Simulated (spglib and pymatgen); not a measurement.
## SiI3 in Pnma

Space group Pnma (No. 62); a = 14.084 Å, b = 12.806 Å, c = 8.090 Å, α = β = γ = 90.00°

```json
[
 {"atom": "Si", "site": "4c", "symmetry": ".m.", "x": "0.1048", "y": "0.7500", "z": "0.2246"},
 {"atom": "Si", "site": "4c", "symmetry": ".m.", "x": "0.3519", "y": "0.2500", "z": "0.4443"},
 {"atom": "I", "site": "8d", "symmetry": "1", "x": "0.0118", "y": "0.5922", "z": "0.2760"},
 {"atom": "I", "site": "4c", "symmetry": ".m.", "x": "0.4984", "y": "0.2500", "z": "0.2817"},
 {"atom": "I", "site": "4c", "symmetry": ".m.", "x": "0.2487", "y": "0.7500", "z": "0.3923"},
 {"atom": "I", "site": "8d", "symmetry": "1", "x": "0.2584", "y": "0.0933", "z": "0.3869"}
]
```

Q: Decompose the zone-centre vibrations into irreducible representations and say which are IR or Raman active.

A: Point group mmm, 32 atoms in the primitive cell, 96 modes. Γ = 14Ag + 10B1g + 14B2g + 10B3g + 10Au + 14B1u + 10B2u + 14B3u. Acoustic: B1u + B2u + B3u. IR active: 13B1u + 9B2u + 13B3u. Raman active: 14Ag + 10B1g + 14B2g + 10B3g. Silent: 10Au. (Labels as in phonopy's character tables, standard setting.)

Q: State what symmetry allows for the dielectric, piezoelectric and elastic tensors.

A: 
- Point group = mmm
- Centre of inversion = yes
- Chiral (Sohncke) group = no
- Spontaneous polarisation = forbidden
- Dielectric tensor = 3 independent; non-zero ε11, ε22, ε33
- Piezoelectric tensor = all zero
- Elastic tensor = 9 independent; non-zero C11, C12, C13, C22, C23, C33, C44, C55, C66

(Cartesian frame: a along x, b in the xy plane; Voigt indices.)

Structure: Materials Project mp-29109, relaxed with DFT. Worked out with spglib and pymatgen to 0.01 Å.
